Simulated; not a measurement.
This concerns the formation energy of MgO (P6₃/mmc) from the elements. Reaction: Mg (hcp) + 1/2 O2 (gas) → MgO (P6₃/mmc). The sign is products less reactants. The value is per atom of the solid.

MgO (P6₃/mmc), 4 atoms in the cell; this is a structure built by hand that this text hasn't matched to a measured one, k-point mesh 12×12×4 on the run's own vectors.
```
MgO
1.0
    3.48588     0.00000     0.00000
   -1.74294     3.01886     0.00000
    0.00000     0.00000     4.20208
Mg O
2 2
Direct
  0.33333   0.66667   0.25000
  0.66667   0.33333   0.75000
  0.33333   0.66667   0.75000
  0.66667   0.33333   0.25000
```

Mg (hcp, P6₃/mmc), 2 atoms in the cell, k-point mesh 24×24×12 on the run's own vectors. Conventional cell: a = b = 3.1370 Å, c = 5.1011 Å, α = β = 90.00°, γ = 120.00°.

An isolated O2 molecule (triplet) in a box of 11 × 11 × 13 Å.

All numbers come from an electronic-structure code, plane waves with PAW, the program's default PAW set, cutoff 500 eV. The structures are at rest with PBE+D3(BJ); other levels are single points on them. Neutral cells; Fermi-Dirac smearing of at most 0.10 eV in the solids, energies taken to zero width. The lattices are those relaxed with PBE+D3(BJ), so at other levels the solids can be strained, which adds to the spread. A dispersion term (D3(BJ), or D4 for r2SCAN) was computed beside these levels and is taken off wherever the name lacks it. Nuclei at rest; no vibrational terms.

Question: Estimate the value that r2SCAN returns for this input.

Answer: -2.91 eV/atom, for Mg (hcp) + 1/2 O2 (gas) → MgO (P6₃/mmc).

Question: What do the other levels give, and how wide is the spread?

Answer: 
```csv
Level,value (eV/atom),less r2SCAN
r2SCAN+D4,-2.96,-0.05
```

The levels shown span 0.05 eV/atom, from r2SCAN+D4 (-2.96) to r2SCAN (-2.91).
